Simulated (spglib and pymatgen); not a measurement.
TePbO₃: one structure

```yaml
crystal:
  lattice:
    - [5.35031, 0.00000, 0.00000]
    - [0.00000, 5.35031, 0.00000]
    - [0.00000, 0.00000, 11.96787]
  atoms:
    - { symbol: Te, position: [0.25225, 0.25670, 0.48960] }
    - { symbol: Te, position: [0.74330, 0.25225, 0.73960] }
    - { symbol: Te, position: [0.74775, 0.74330, 0.98960] }
    - { symbol: Te, position: [0.25670, 0.74775, 0.23960] }
    - { symbol: Pb, position: [0.75403, 0.24308, 0.25039] }
    - { symbol: Pb, position: [0.75692, 0.75403, 0.50039] }
    - { symbol: Pb, position: [0.24597, 0.75692, 0.75039] }
    - { symbol: Pb, position: [0.24308, 0.24597, 0.00039] }
    - { symbol: O, position: [0.38824, 0.01929, 0.58799] }
    - { symbol: O, position: [0.98071, 0.38824, 0.83799] }
    - { symbol: O, position: [0.61176, 0.98071, 0.08799] }
    - { symbol: O, position: [0.01929, 0.61176, 0.33799] }
    - { symbol: O, position: [0.52216, 0.12357, 0.84640] }
    - { symbol: O, position: [0.87643, 0.52216, 0.09640] }
    - { symbol: O, position: [0.47784, 0.87643, 0.34640] }
    - { symbol: O, position: [0.12357, 0.47784, 0.59640] }
    - { symbol: O, position: [0.11916, 0.06133, 0.20084] }
    - { symbol: O, position: [0.93867, 0.11916, 0.45084] }
    - { symbol: O, position: [0.88084, 0.93867, 0.70084] }
    - { symbol: O, position: [0.06133, 0.88084, 0.95084] }
```

**Question.** Compute the reciprocal basis b1, b2, b3 (a_i·b_j = 2π δ_ij).

**Answer.** rows in 1/Å:
```
1.1744  0.0000  0.0000
0.0000  1.1744  0.0000
0.0000  0.0000  0.5250
```

Zone volume 0.7240 Å⁻³.

**Question.** Reduce the Γ-centred 6×6×3 Monkhorst–Pack mesh by symmetry and time reversal: how many points are left?

**Answer.** 22 of 108.

The structure is the DFT-relaxed one (GGA, GGA+U or r2SCAN) of Materials Project entry mp-555021. Worked out with spglib and pymatgen to 0.01 Å.
